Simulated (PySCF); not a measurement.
Gas-phase reaction: 3 Al(CH3)Cl2 + 3 C4H2 → 3 AlCl2 + 5 C3H3 (propargyl)

Computed with PySCF and rigid-rotor harmonic-oscillator thermochemistry at 1 bar. † marks an energy on the PBE0/def2-TZVP geometry and frequencies; other levels use their own. MP2 and CCSD(T) freeze the core. Open shells (unrestricted): AlCl2 (multiplicity 2), C3H3 (propargyl) (multiplicity 2); the rest are closed-shell singlets. Al(CH3)Cl2: computed as isolated molecules; such fragments, hydroxides, amides, oligomers or adducts are transient or little studied in the gas. MP2 isn't extrapolated to the basis-set limit. CCSD(T) isn't extrapolated to the basis-set limit. Warning, large T1 diagnostic: C3H3 (propargyl) (CCSD(T)/def2-SVP†). Warning, spin contamination: C3H3 (propargyl) (CCSD(T)/def2-SVP†, MP2/def2-SVP†).

| level | ΔH°(298 K), kJ |
|---|---|
| CCSD(T)/def2-SVP† | [?] |
| M06-2X/def2-TZVP† | 958 |
| MP2/def2-SVP† | 1196 |
| PBE/def2-SVP | [?] |
| PBE/def2-TZVP† | 873 |
| PBE0/def2-SVP† | 874 |
| ωB97M-V/def2-TZVP† | [?] |

Task: Complete the blanks.

Result: 
- CCSD(T)/def2-SVP†, ΔH°(298 K), kJ: 961
- PBE/def2-SVP, ΔH°(298 K), kJ: 894
- ωB97M-V/def2-TZVP†, ΔH°(298 K), kJ: 974
